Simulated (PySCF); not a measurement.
Stepwise substitution at one centre (Al SiH3-H). All species are isolated molecules in the gas phase. Strings in code marks are SMILES.

Quantity: redistribution energy (mixed species minus the weighted end members), in kJ/mol.

Case: 1 of 3 SiH3 replaced by H: `[SiH3][AlH][SiH3]`. The other species in the difference include `[SiH3][Al]([SiH3])[SiH3]` (neutral, multiplicity 1). Geometry of `[AlH]([SiH3])[SiH3]` (neutral, multiplicity 1, Å):

```xyz
10

Si     2.1365     0.0293    -0.1646
Al    -0.0439    -0.1945     0.9635
Si    -2.1433     0.0804    -0.2969
H      2.0161     0.3294    -1.6282
H      2.9430    -1.2300    -0.0276
H      2.9448     1.1330     0.4554
H     -0.0622    -0.5421     2.5270
H     -3.3769     0.1292     0.5530
H     -2.1102     1.3309    -1.1263
H     -2.3040    -1.0657    -1.2553
```

Task: Estimate the redistribution energy (mixed species minus the weighted end members) that B3LYP/3-21G // PBE-D3(BJ)/def2-TZVP (PySCF) returns for this input.

Result: 3.78 kJ/mol.
